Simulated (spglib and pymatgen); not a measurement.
Pr2SeO2: one structure

A powder of Pr₂SeO₂ is trigonal.

Simulated powder pattern, Cu Kα, λ = 1.54184 Å (kinematic, ideal powder, no thermal factors, no anomalous dispersion; the 18 strongest lines at most, above 1 %, up to 2θ = 90°):

| 2θ (°) | I/Imax (%) |
|---|---|
| 25.09 | 11 |
| 25.45 | 6.5 |
| 28.44 | 100 |
| 36.04 | 42 |
| 38.03 | 10 |
| 44.86 | 35 |
| 46.32 | 17 |
| 52.09 | 8.6 |
| 53.97 | 17 |
| 58.30 | 8.3 |
| 58.84 | 10 |
| 60.23 | 15 |
| 66.45 | 5.7 |
| 71.74 | 5.8 |
| 72.72 | 14 |
| 76.93 | 9.4 |
| 82.74 | 5.8 |
| 83.78 | 6.0 |

### Question
Assign Miller indices and find the cell.

### Answer
Centring P, a = b = 4.041 Å, c = 7.099 Å, α = β = 90.00°, γ = 120.00°. Lines: 25.09° (0002), 25.45° (1 0 -1 0), 28.44° (0 1 -1 1)+(1 0 -1 1), 36.04° (1 0 -1 2)+(0 1 -1 2), 38.03° (0003), 44.86° (1 1 -2 0), 46.32° (0 1 -1 3)+(1 0 -1 3), 52.09° (1 1 -2 2), 53.97° (2 0 -2 1)+(0 2 -2 1), 58.30° (0 1 -1 4)+(1 0 -1 4), 58.84° (0 2 -2 2)+(2 0 -2 2), 60.23° (1 1 -2 3), 66.45° (2 0 -2 3)+(0 2 -2 3), 71.74° (0 1 -1 5)+(1 0 -1 5), 72.72° (1 2 -3 1)+(2 1 -3 1), 76.93° (2 1 -3 2)+(1 2 -3 2), 82.74° (3 0 -3 0), 83.78° (1 2 -3 3)+(2 1 -3 3). The structure behind the pattern has space group P-3m1 (No. 164); the lines alone need not fix it.

The structure is the DFT-relaxed one (GGA, GGA+U or r2SCAN) of Materials Project entry mp-4764. (spglib and pymatgen; tolerance 0.01 Å.)
